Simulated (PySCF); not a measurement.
The group X on vinyl-X is varied. Isolated molecules, 0 K electronic values unless said otherwise. One relaxed conformer stands for each flexible species; it need not be the lowest. Strings in code marks are SMILES.

Method: TPSSh-D3(BJ)/def2-TZVP // B3LYP-D3(BJ)/def2-TZVP (PySCF 2.14.0). All candidates: neutral, multiplicity 1. Excitations are Tamm–Dancoff values on a coarser integration grid. The basis has no diffuse functions, so Rydberg states are missing or too high.

| Item | Result |
|---|---|
| T1 excitation (TDA) | 3.03 eV |
| LUMO | -2.36 eV |
| HOMO–LUMO gap | 4.33 eV |

### Question
Name which member has these values.
A) `C=C[SeH]` (C–C–Se–H torsion 0°)
B) `C=CC=O` (C–C–C–O torsion 180°)
C) `C=CC(=O)O` (C–C–C–O torsion 180°, O–C–O–H torsion 0°)
D) `C=CCl`

### Answer
B, `C=CC=O` (C–C–C–O torsion 180°). The others give `C=CCl`: 4.23 eV, -0.71 eV, 6.21 eV; `C=C[SeH]` (C–C–Se–H torsion 0°): 3.88 eV, -0.46 eV, 5.37 eV; `C=CC(=O)O` (C–C–C–O torsion 180°, O–C–O–H torsion 0°): 3.91 eV, -1.99 eV, 5.27 eV
